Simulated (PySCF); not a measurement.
Al2(mu-Cl)2(H)4 (Al2Cl2H4), SMILES [AlH2][Cl].[AlH2][Cl] (of the two monomers; the molecule is their bridged dimer), neutral, multiplicity 1. Atoms are numbered in the order given.

```xyz
8

Al     0.0000     0.0000     1.6427
Al     0.0000     0.0000    -1.6427
Cl     0.0000     1.6366     0.0000
H      1.4169     0.0000     2.3333
H     -1.4169     0.0000     2.3333
Cl     0.0000    -1.6366     0.0000
H      1.4169     0.0000    -2.3333
H     -1.4169     0.0000    -2.3333
```

Geometry optimised at PBE0-D3(BJ)/def2-SVP. The isomer is the one that the SMILES or the coordinates give; other isomers of the formula were not compared.

Level of theory: KT2/pcSseg-1 run with PySCF.

GIAO shieldings, no solvent; atoms alike by connectivity are averaged. δ = σ(ref) − σ: ³⁵Cl against HCl (σ = 945.4 ppm); ¹H against TMS (σ = 31.47 ppm), references at their B3LYP-D3(BJ)/def2-TZVP geometries, non-relativistic (without spin–orbit terms, shifts of atoms bonded to Cl or Br come out too high).

| nucleus | atoms | count | δ (ppm) |
|---|---|---|---|
| ³⁵Cl | Cl3, Cl6 | 2 | 24.7 |
| ¹H | H4, H5, H7, H8 | 4 | 5.21 |
